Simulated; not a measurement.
# ZrGeTe3 (built on the sites of a database entry of ZrPbO3): following an unstable mode, part 2 of 2

Which phase does ZrGeTe3 (built on the sites of a database entry of ZrPbO3) fall into along its unstable mode, and how much energy does it gain?

DFT PBEsol, scalar-relativistic, plane waves, PAW.

So far, highest frequency on the path or at a solved wavevector (cm⁻¹): step 2 (the dispersion) 222. Also lowest frequency on the path (cm⁻¹): step 2 -122.

The structure was built from a prototype and need not be the compound's stable phase.

### Step 6. Relaxing from the distorted cell

Starting from the lowest point found, all atoms and the cell are let go, so that strain and other modes of the same symmetry can join in.

The input, input.yaml:

```yaml
crystal:
  lattice:
    - [5.4945053089, 0.0, 0.0]
    - [0.0, 5.4945053089, 0.0]
    - [0.0, 0.0, 5.4945053089]
  atoms:
    - { symbol: Zr, position: [0.0, 0.0095485433, 0.0] }
    - { symbol: Ge, position: [0.5, 0.6092000037, 0.5] }
    - { symbol: Te, position: [0.5, -0.0328734895, 0.0] }
    - { symbol: Te, position: [0.0, -0.0328734895, 0.5] }
    - { symbol: Te, position: [0.0, 0.496763958, 0.0] }
kpoints:
  mp_grid: { grid: [6, 6, 6] }
hamiltonian:
  xc: pbesol
scf:
  occupations: { method: methfessel_paxton, width: 0.15 }
output:
  forces: true
  stress: true
  eigenvalues: true
relax:
  adjacent_minimum: "off"
  f_tol: 0.002
  max_steps: 120
  cell: { stress_tol: 0.03 }
```

On the command line:

```
$ dft run input.yaml --threads 8 --pin off --max-ram 14336MiB --backend cpu --events-out ev --progress --plain --runs-dir out
```

Numbers of over 12 decimals in the logs are rounded to 6 here.

The log of the run:

```text
[...]
Crystal: 5 atoms, lattice volume = 165.877 Å³
Basis set: ecut = 420 eV, 3239 PW (Γ), exchange–correlation on 80×80×80 points (8 copies of the dense FFT grid, shifted against one another)
Bands: 45, of which v1, the nominal top of the filled ones, is band 37 counted from 1 (36 counted from 0)
Symmetry: 8 space group operations
[...]
k-points: 40 of 216 (time reversal used)
[...]
SCF iter   1: F=—  HF=-29086.592711 eV  |F-HF|=—  |Δ(HF+E_count)|=         —  Δρ=2.89e-3  dr2=1.82e-2  ethr=1.77e-3  ⟨swp⟩=7.1  Hψ=7381  notcnv=0
[...]
SCF iter   7: F=-29086.589130 eV  HF=-29086.589130 eV  |F-HF|=7.47e-9  |Δ(HF+E_count)|=   7.30e-8  S|Δr|=    0.00e0  Δρ=3.29e-6  dr2=1.78e-8  ethr=1.35e-10  ⟨swp⟩=10.5  Hψ=7565  notcnv=0
SCF 1 converged in 7 iterations: F = -29086.589130 eV  dr2 = 1.78e-8
[...]
relax step   1: F+E_penalty+E_count = -29086.58912981 eV  Δ(F+E_penalty+E_count) = +0.000e0 eV  max|allowed force component| = 1.470e0 eV/Å  Δτ_max = 0.0000 Å  P = +0.500 GPa  Ω = 165.877 Å³  (7 SCF iters, dr2 threshold 1.00e-7 eV, accepted)
Crystal: 5 atoms, lattice volume = 168.641 Å³
Basis set: ecut = 420 eV, 3287 PW (Γ), exchange–correlation on 80×80×80 points (8 copies of the dense FFT grid, shifted against one another)
[...]
SCF iter   7: F=-29087.023121 eV  HF=-29087.023121 eV  |F-HF|=2.10e-7  |Δ(HF+E_count)|=   1.07e-6  S|Δr|=    0.00e0  Δρ=1.41e-5  dr2=3.84e-7  ethr=6.76e-10  ⟨swp⟩=8.9  Hψ=9339  notcnv=0
SCF 2 converged in 7 iterations: F = -29087.023121 eV  dr2 = 3.84e-7
relax step   2: F+E_penalty+E_count = -29087.02312113 eV  Δ(F+E_penalty+E_count) = -4.340e-1 eV  max|allowed force component| = 1.192e0 eV/Å  Δτ_max = 0.1950 Å  P = +0.056 GPa  Ω = 168.641 Å³  energy of the carried Pulay correction = -3.963e-4 eV  (7 SCF iters, dr2 threshold 5.00e-7 eV, accepted)
Crystal: 5 atoms, lattice volume = 169.107 Å³
[...]
SCF iter   8: F=-29087.337871 eV  HF=-29087.337871 eV  |F-HF|=5.94e-9  |Δ(HF+E_count)|=   5.77e-7  S|Δr|=    0.00e0  Δρ=4.00e-6  dr2=3.86e-8  ethr=6.76e-10  ⟨swp⟩=9.9  Hψ=7297  notcnv=0
SCF 3 converged in 8 iterations: F = -29087.337871 eV  dr2 = 3.86e-8
relax step   3: F+E_penalty+E_count = -29087.33787091 eV  Δ(F+E_penalty+E_count) = -3.147e-1 eV  max|allowed force component| = 5.219e-1 eV/Å  Δτ_max = 0.1950 Å  P = +0.718 GPa  Ω = 169.107 Å³  energy of the carried Pulay correction = -4.625e-4 eV  (8 SCF iters, dr2 threshold 5.00e-7 eV, accepted)
[... from here on, the SCF cycles and remarks between the steps are left out ...]
relax step   4: F+E_penalty+E_count = -29087.45663318 eV  Δ(F+E_penalty+E_count) = -1.188e-1 eV  max|allowed force component| = 3.202e-1 eV/Å  Δτ_max = 0.1947 Å  P = -0.057 GPa  Ω = 171.565 Å³  energy of the carried Pulay correction = -8.087e-4 eV  (9 SCF iters, dr2 threshold 5.00e-7 eV, accepted)
relax step   5: F+E_penalty+E_count = -29087.48712660 eV  Δ(F+E_penalty+E_count) = -3.049e-2 eV  max|allowed force component| = 2.982e-1 eV/Å  Δτ_max = 0.0870 Å  P = +0.147 GPa  Ω = 172.430 Å³  energy of the carried Pulay correction = -9.292e-4 eV  (8 SCF iters, dr2 threshold 5.00e-7 eV, accepted)
relax step   6: F+E_penalty+E_count = -29087.49921120 eV  Δ(F+E_penalty+E_count) = -1.208e-2 eV  max|allowed force component| = 6.196e-2 eV/Å  Δτ_max = 0.0402 Å  P = +0.028 GPa  Ω = 173.033 Å³  energy of the carried Pulay correction = -1.013e-3 eV  (8 SCF iters, dr2 threshold 5.00e-7 eV, accepted)
relax step   7: F+E_penalty+E_count = -29087.50918320 eV  Δ(F+E_penalty+E_count) = -9.972e-3 eV  max|allowed force component| = 2.194e-1 eV/Å  Δτ_max = 0.0840 Å  P = -0.063 GPa  Ω = 172.775 Å³  energy of the carried Pulay correction = -9.771e-4 eV  (8 SCF iters, dr2 threshold 4.46e-7 eV, accepted)
relax step   8: F+E_penalty+E_count = -29087.51579074 eV  Δ(F+E_penalty+E_count) = -6.608e-3 eV  max|allowed force component| = 5.477e-2 eV/Å  Δτ_max = 0.0137 Å  P = +0.000 GPa  Ω = 172.760 Å³  energy of the carried Pulay correction = -9.751e-4 eV  (6 SCF iters, dr2 threshold 5.00e-7 eV, accepted)
relax step   9: F+E_penalty+E_count = -29087.51826730 eV  Δ(F+E_penalty+E_count) = -2.477e-3 eV  max|allowed force component| = 2.294e-2 eV/Å  Δτ_max = 0.0111 Å  P = -0.023 GPa  Ω = 173.018 Å³  energy of the carried Pulay correction = -1.011e-3 eV  (7 SCF iters, dr2 threshold 1.87e-7 eV, accepted)
relax step  10: F+E_penalty+E_count = -29087.51974636 eV  Δ(F+E_penalty+E_count) = -1.479e-3 eV  max|allowed force component| = 3.362e-2 eV/Å  Δτ_max = 0.0263 Å  P = +0.015 GPa  Ω = 173.176 Å³  energy of the carried Pulay correction = -1.033e-3 eV  (9 SCF iters, dr2 threshold 3.29e-8 eV, accepted)
relax step  11: F+E_penalty+E_count = -29087.51991268 eV  Δ(F+E_penalty+E_count) = -1.663e-4 eV  max|allowed force component| = 2.377e-2 eV/Å  Δτ_max = 0.0136 Å  P = +0.010 GPa  Ω = 173.699 Å³  energy of the carried Pulay correction = -1.105e-3 eV  (7 SCF iters, dr2 threshold 7.06e-8 eV, accepted)
relax step  12: F+E_penalty+E_count = -29087.51995435 eV  Δ(F+E_penalty+E_count) = -4.167e-5 eV  max|allowed force component| = 1.210e-3 eV/Å  Δτ_max = 0.0029 Å  P = -0.004 GPa  Ω = 173.655 Å³  energy of the carried Pulay correction = -1.099e-3 eV  (5 SCF iters, dr2 threshold 3.53e-8 eV, accepted)
relax step  13: F+E_penalty+E_count = -29087.52316205 eV  Δ(F+E_penalty+E_count) = -3.208e-3 eV  max|allowed force component| = 4.129e-3 eV/Å  Δτ_max = 0.0000 Å  P = +0.027 GPa  Ω = 173.655 Å³  stress off target by 8.44e-2 GPa  SCF on the basis re-selected at this cell (its energy is not comparable with the rows above)  (11 SCF iters)
relax step  14: F+E_penalty+E_count = -29087.52353159 eV  Δ(F+E_penalty+E_count) = -3.695e-4 eV  max|allowed force component| = 2.614e-2 eV/Å  Δτ_max = 0.0091 Å  P = -0.080 GPa  Ω = 174.432 Å³  energy of the carried Pulay correction = -1.072e-4 eV  (9 SCF iters, dr2 threshold 1.78e-8 eV, accepted)
relax step  15: F+E_penalty+E_count = -29087.52393057 eV  Δ(F+E_penalty+E_count) = -3.990e-4 eV  max|allowed force component| = 1.216e-2 eV/Å  Δτ_max = 0.0134 Å  P = -0.029 GPa  Ω = 174.670 Å³  energy of the carried Pulay correction = -1.448e-4 eV  (8 SCF iters, dr2 threshold 4.27e-8 eV, accepted)
relax step  16: F+E_penalty+E_count = -29087.52394931 eV  Δ(F+E_penalty+E_count) = -1.873e-5 eV  max|allowed force component| = 2.827e-3 eV/Å  Δτ_max = 0.0021 Å  P = -0.001 GPa  Ω = 174.656 Å³  energy of the carried Pulay correction = -1.432e-4 eV  (6 SCF iters, dr2 threshold 9.25e-9 eV, accepted)
relax step  17: F+E_penalty+E_count = -29087.52395085 eV  Δ(F+E_penalty+E_count) = -1.542e-6 eV  max|allowed force component| = 8.365e-4 eV/Å  Δτ_max = 0.0002 Å  P = +0.000 GPa  Ω = 174.650 Å³  energy of the carried Pulay correction = -1.423e-4 eV  (5 SCF iters, dr2 threshold 4.99e-10 eV, accepted)
[...]
SCF iter   9: F=-29087.524081 eV  HF=-29087.524081 eV  |F-HF|=1.09e-11  |Δ(HF+E_count)|=  5.82e-11  S|Δr|=    0.00e0  Δρ=5.68e-8  dr2=1.46e-11  ethr=1.00e-12  ⟨swp⟩=5.1  Hψ=7948  notcnv=0
SCF 18 converged in 9 iterations: F = -29087.524081 eV  dr2 = 1.46e-11
relax step  18: F+E_penalty+E_count = -29087.52408121 eV  Δ(F+E_penalty+E_count) = -1.304e-4 eV  max|allowed force component| = 8.721e-4 eV/Å  Δτ_max = 0.0000 Å  P = -0.001 GPa  Ω = 174.650 Å³  stress off target by 1.72e-3 GPa  SCF on the basis re-selected at this cell (its energy is not comparable with the rows above)  (9 SCF iters)
[...]
SCF converged after 9 iterations
[...]
Free energy (F): -29087.524081 eV
[...]
Internal energy: -29087.523981 eV  (E = F + TS)
E sigma→0 (E₀):  -29087.524056 eV
Entropy (-TS):   -0.000101 eV (-0.020 meV/atom)
Fermi energy:    7.206339 eV
Step filling:    the computed levels leave a gap of 0.0462 eV = 0.3 smearing widths at the electron count; against every level under it full and every level over it empty, smearing changes F+E_penalty+E_count by -0.444 meV and its σ→0 estimate by -0.419 meV
[...]
--- Forces (eV/Å), atoms counted from 1 ---
  atom   1  Zr    -0.00000000     0.00087229     0.00000000
  atom   2  Ge     0.00000000     0.00004971     0.00000000
  atom   3  Te     0.00000000    -0.00008702     0.00000000
  atom   4  Te     0.00000000    -0.00008702     0.00000000
  atom   5  Te     0.00000000    -0.00074712     0.00000000
  max |Σ_I F_I| component: 8.50e-7 eV/Å
--- Stress (GPa, compression-positive) ---
        0.000106       0.000000       0.000000
        0.000000      -0.001721       0.000000
        0.000000       0.000000       0.000106
  P = ⅓ Tr σ = -0.0005 GPa (-0.005 kbar)
--- Band table (eV; the first three rows and the last of 40) ---
  k-point 0: bands = [... 33 lower, 5.4071, 5.9312, 5.9312, 6.1990, 7.1821, 7.3518, 9.1128, 9.1610, ... 4 higher]
  k-point 1: bands = [... 33 lower, 5.2883, 5.6418, 5.8382, 6.3106, 7.5617, 7.5945, 8.7672, 9.0311, ... 4 higher]
  k-point 2: bands = [... 33 lower, 5.3482, 5.5967, 5.8549, 6.3136, 7.7463, 7.7879, 8.2206, 9.2777, ... 4 higher]
  k-point 39: bands = [... 33 lower, 5.0911, 6.6117, 6.6117, 7.2347, 8.0651, 8.4179, 8.4179, 9.6062, ... 4 higher]
--- Relaxed structure (16 steps of the walk, 16 accepted, 2 SCFs on fresh bases) ---
  F+E_penalty+E_count = -29087.52408121 eV   max|allowed force component| = 8.721e-4 eV/Å   (the final SCF, on the basis selected at the relaxed cell)
  cell:  # Å, volume = 174.6495 Å³
    - [5.292437, 0, 0]
    - [0, 6.235281, 0.0]
    - [0, 0.0, 5.292437]
  atoms:
    - { symbol: Zr, position: [0, 0.072176, 0] }
    - { symbol: Ge, position: [0.500000, 0.690494, 0.500000] }
    - { symbol: Te, position: [0.500000, -0.102153, 0] }
    - { symbol: Te, position: [0, -0.102153, 0.500000] }
    - { symbol: Te, position: [0, 0.491401, 0] }
```

Elapsed: 84 s, on 8 threads of Arm Neoverse V2, shared host; peak memory 0.76 GiB; 10 min of CPU time.

The steps of the relaxation:

```csv
step,energy less that of the first step (eV),largest force component (eV/Å),pressure (GPa),volume (Å³)
1,0.0000,1.4696,0.50,165.88
2,-0.4340,1.1918,0.06,168.64
3,-0.7487,0.5219,0.72,169.11
4,-0.8675,0.3202,-0.06,171.57
5,-0.8980,0.2982,0.15,172.43
6,-0.9101,0.0620,0.03,173.03
7,-0.9201,0.2194,-0.06,172.78
8,-0.9267,0.0548,0.00,172.76
9,-0.9291,0.0229,-0.02,173.02
10,-0.9306,0.0336,0.01,173.18
11,-0.9308,0.0238,0.01,173.70
12,-0.9308,0.0012,0.00,173.66
13*,-0.9340,0.0041,0.03,173.66
14,-0.9344,0.0261,-0.08,174.43
15,-0.9348,0.0122,-0.03,174.67
16,-0.9348,0.0028,0.00,174.66
17,-0.9348,0.0008,0.00,174.65
18*,-0.9350,0.0009,0.00,174.65
```

Relaxation steps marked * repeat the geometry before them on a plane-wave basis chosen anew for their cell, so energy and pressure can jump there.

Forces are held to the 8 operations that the run works with; a distortion that breaks them can't arise in this run.

```csv
cell as run,before,after,change
a (Å),5.495,5.292,-3.7 %
b (Å),5.495,6.235,+13.5 %
c (Å),5.495,5.292,-3.7 %
volume (Å³/atom),33.18,34.93,+5.3 %
```

The atoms that moved most (Å, as changes of fractional coordinates times the final cell):

```csv
atom,dx,dy,dz,length
Ge2,0.000,0.507,0.000,0.507
Te3,0.000,-0.432,0.000,0.432
Te4,0.000,-0.432,0.000,0.432
Zr1,0.000,0.390,0.000,0.390
Te5,0.000,-0.033,0.000,0.033
```

This step gave:

```yaml
pressure: -5.03e-4 GPa
volume_per_atom: 34.93 Å³
```

The distorted start has space group P4mm; the relaxation ends in P4mm.

### Step 7. The new phase in its own primitive cell

The relaxed structure is symmetrised, reduced to its primitive cell and relaxed tightly, as its phonons need.

input.yaml, the sections that differ from step 6:

```yaml
crystal:
  lattice:
    - [5.292437062, 0.0, 0.0]
    - [0.0, 5.292437062, 0.0]
    - [0.0, 0.0, 6.2352811969]
  atoms:
    - { symbol: Zr, position: [0.0, 0.0, 0.9278240985] }
    - { symbol: Ge, position: [0.5, 0.5, 0.3095060452] }
    - { symbol: Te, position: [0.5, 0.0, 0.1021528934] }
    - { symbol: Te, position: [0.0, 0.5, 0.1021528934] }
    - { symbol: Te, position: [0.0, 0.0, 0.5085985435] }
relax:
  adjacent_minimum: "off"
  f_tol: 0.001
  max_steps: 60
  cell: { stress_tol: 0.01 }
# kpoints, hamiltonian, scf, output: as in step 6
```

The log of the run:

```text
[...]
Crystal: 5 atoms, lattice volume = 174.650 Å³
Basis set: ecut = 420 eV, 3421 PW (Γ), exchange–correlation on 72×72×90 points (8 copies of the dense FFT grid, shifted against one another)
Bands: 45, of which v1, the nominal top of the filled ones, is band 37 counted from 1 (36 counted from 0)
Symmetry: 8 space group operations
[...]
k-points: 40 of 216 (time reversal used)
[...]
cell:  # Å, volume = 174.6495 Å³
    - [5.292437062, 0.0, 0.0]
    - [0.0, 5.292437062, 0.0]
    - [0.0, 0.0, 6.2352811969]
  atoms:
    - { symbol: Zr, position: [0.0, 0.0, 0.927824] }
    - { symbol: Ge, position: [0.500000, 0.500000, 0.3095060452] }
    - { symbol: Te, position: [0.500000, 0.0, 0.1021528934] }
    - { symbol: Te, position: [0.0, 0.500000, 0.1021528934] }
    - { symbol: Te, position: [0.0, 0.0, 0.5085985435] }
[key lines of the parts left out:]
SCF converged after 9 iterations
Free energy (F): -29087.524081 eV
Fermi energy:    7.206341 eV
P = ⅓ Tr σ = -0.0005 GPa (-0.005 kbar)
```

Elapsed: 10 s, on 8 threads; peak memory 0.76 GiB.

Little changed from the start: no atom moved by 0.005 Å and no cell edge by 0.1 %.

The largest force component left is 0.87 meV/Å and the pressure is -0.001 GPa, within the tolerances set. The cell now holds 34.93 Å³/atom.

### Step 8. Modes of the new phase

A relaxed structure may still be a saddle point, so its zone-centre modes are computed. No field response is asked, since the mesh shows no gap.

input.yaml, as its differences from that of step 7:

```diff
@@ -18,9 +18,4 @@
 output:
-  forces: true
-  stress: true
   eigenvalues: true
-relax:
-  adjacent_minimum: "off"
-  f_tol: 0.001
-  max_steps: 60
-  cell: { stress_tol: 0.01 }
+phonons:
+  method: dfpt
```

The log of the run:

```text
zone centre: on kpoints.mp_grid the ground state, and the responses unless they are solved on pairs of k-points, stand on 64 of the mesh's 216 k-points, reduced under 4 symmetry operations, with k and −k counted as one. Each operation leaves every solved displacement unchanged or reverses it
[...]
Crystal: 5 atoms, lattice volume = 174.650 Å³
Basis set: ecut = 420 eV, 3421 PW (Γ), exchange–correlation on 72×72×90 points (8 copies of the dense FFT grid, shifted against one another)
Bands: 45, of which v1, the nominal top of the filled ones, is band 37 counted from 1 (36 counted from 0)
Symmetry: 8 space group operations
k-points: 64 of 216 (irreducible under 4 space group operations, time reversal used)
[...]
SCF iter   1: F=—  HF=-29087.529670 eV  |F-HF|=—  |Δ(HF+E_count)|=         —  Δρ=3.96e-3  dr2=5.81e-2  ethr=1.77e-3  ⟨swp⟩=7.1  Hψ=11869  notcnv=0
[...]
SCF iter  15: F=-29087.524081 eV  HF=-29087.524081 eV  |F-HF|=7.28e-12  |Δ(HF+E_count)|=  2.18e-11  S|Δr|=    0.00e0  Δρ=4.09e-8  dr2=5.24e-12  ethr=1.00e-12  ⟨swp⟩=11.8  Hψ=13917  notcnv=0
SCF 1 converged in 15 iterations: F = -29087.524081 eV  dr2 = 5.24e-12
[...]
DFPT response loops at Γ: preconditioner auto → Kerker (q_TF=auto, 2.364 Å⁻¹) (partly filled bands, converged f_vac=0.140); β = 1.00, the filter's whole step (`scf.mixing.beta` (0.50) is not read by the response loops under this deck's `scf.mixing.preconditioner`; to damp them name `kerker` or `kerker_dos`, under which they read `scf.mixing.beta`, and type it under 1.00, their step now; both keys bind the ground state too); Broyden in place of MSR1
SCF converged after 15 iterations
[...]
Free energy (F): -29087.524081 eV
[...]
Internal energy: -29087.523981 eV  (E = F + TS)
E sigma→0 (E₀):  -29087.524056 eV
Entropy (-TS):   -0.000101 eV (-0.020 meV/atom)
Fermi energy:    7.206341 eV
[...]
--- Band table (eV; the first three rows and the last of 64) ---
  k-point 0: bands = [... 33 lower, 5.4071, 5.9312, 5.9312, 6.1990, 7.1821, 7.3518, 9.1128, 9.1610, ... 4 higher]
  k-point 1: bands = [... 33 lower, 5.3668, 5.9886, 6.0037, 6.0037, 7.1632, 7.3566, 9.1731, 9.1731, ... 4 higher]
  k-point 2: bands = [... 33 lower, 5.3128, 5.7144, 6.1178, 6.1178, 7.1540, 7.3663, 9.2386, 9.2386, ... 4 higher]
  k-point 63: bands = [... 33 lower, 5.0911, 6.6117, 6.6117, 7.2347, 8.0651, 8.4179, 8.4179, 9.6062, ... 4 higher]
--- Phonons (Γ-DFPT): 9 representative perturbations + reference, on 64 of 216 k-points (Σ response iterations 27) ---
  k mesh reduced under 4 symmetry operations, with k and −k counted as one. Each operation leaves every solved displacement unchanged or reverses it
  ASR residual: 1.198e-4 → 0.000e0 eV/Å²; symmetrization residual: 3.142e-5 eV/Å²
  ASR residual per site (eV/Å²): 2.26e-5 3.56e-5 1.20e-4 1.20e-4 7.80e-5
[...]
non-analytic LO–TO correction: not included (Born effective charges unavailable; polar crystals: no LO–TO splitting at Γ)
```

Run time: 78 s. Hardware: 8 threads; peak memory 2.1 GiB; 9.7 min of CPU time.

Numbers from this step:

```yaml
sum_rule_residual_before_enforcement: 1.20e-4 eV/Å²
point_group: 4mm
highest_optical_mode_at_the_zone_centre_no_lo_to_term: 254.4 cm⁻¹
lowest_optical_zone_centre_mode: -45.86 cm⁻¹
```

Patterns of degenerate modes are one choice out of their space. The modes at Γ (shares of kinetic energy by element, %) (negative means imaginary):

```csv
mode,frequency (cm⁻¹),symmetry,Zr %,Ge %,Te %
1,-45.9,E,9,61,30
2,-45.9,E,9,61,30
3,0.0,acoustic,17,13,70
4,0.0,acoustic,17,13,70
5,0.0,acoustic,17,13,70
6,55.6,E,21,2,77
7,55.6,E,21,2,77
8,75.5,E,6,24,70
9,75.5,E,6,24,70
10,84.1,B1,0,0,100
11,94.4,A1,15,27,58
12,134.5,A1,1,59,40
13,205.5,E,48,0,52
14,205.5,E,48,0,52
15,254.4,A1,68,0,32
```

Displacements in mode 2 (-45.9 cm⁻¹), the largest set to 1:
```
Zr1  0.01 -0.34  0.00
Ge2 -0.02  1.00  0.00
Te3  0.00  0.29  0.00
Te4  0.00 -0.22  0.00
Te5  0.01 -0.39  0.00
```

Displacements in mode 14 (205.5 cm⁻¹), the largest set to 1:
```
Zr1 -0.02 -1.00  0.00
Ge2  0.00 -0.06  0.00
Te3  0.02 -0.10  0.00
Te4  0.00  0.88  0.00
Te5  0.00 -0.03  0.00
```

Before it was imposed, the acoustic sum rule was missed by 1.2e-4 eV/Å². Small misses are needed for a sound result but don't prove that mesh and cutoff are converged. The lowest optical mode is imaginary, 45.9i cm⁻¹, so the energy falls along it.

### Step 9. Summary of results

| Quantity | Value |
| --- | --- |
| unstable mode of the parent | q = (0, 0, 0), 118i cm⁻¹ |
| depth at the lowest point sampled | 153 meV/atom |
| largest atomic shift at that point | 0.6 Å |
| space group reached (within 0.01 Å) | P4mm |
| energy gained over the parent (first relaxation, on the mesh of the frozen mode) | 340 meV/atom |
| volume per atom, phase reached | 34.9 Å³ |
| lowest optical zone-centre mode, phase reached | -45.9 cm⁻¹ |
| highest optical mode at the zone centre (no LO-TO term), phase reached | 254 cm⁻¹ |

What this shows: Along this mode the structure falls into P4mm, 340 meV/atom below the parent. At the parent's cell the well is 153.2 meV/atom deep on the steps tried, with its lowest point at a shift of 0.6 Å. That is the last step tried, so the steps alone don't bracket the bottom of the well. Relaxing atoms and cell changes the gain by +186.57 meV/atom against the lowest step (energies at zero smearing). The new phase still has an imaginary mode at the zone centre of its cell, so it is a saddle point on the way to a lower structure. Of the 6 patterns followed to their end from this parent, this one ends 129 meV/atom above the lowest, R3m. Each path keeps the symmetry of its pattern, so a lower phase may lie along a pattern not tried. With no gap, or one that is small against the smearing, the frequencies hang on the k mesh and the smearing, most of all near Kohn anomalies. A semilocal functional can close a gap that the real compound would have, so the metallic treatment may be an artefact of the level. Spin-orbit coupling is left out, which can matter for the heavy elements here. A phonon run warned that its eigensolver left some bands unconverged in a pass. The starting cell was built on a prototype and not taken from a measurement, so the phase need not exist.

[Logs are printed without paths, hosts, clocks, repeated set-up lines and the standing remarks that a program may print on its own settings, such as how far it seeks lower states.]

[Hosts, paths, dates, database ids (printed as entryN), source tags and the programs' standing remarks are cut or masked in the printed files.]
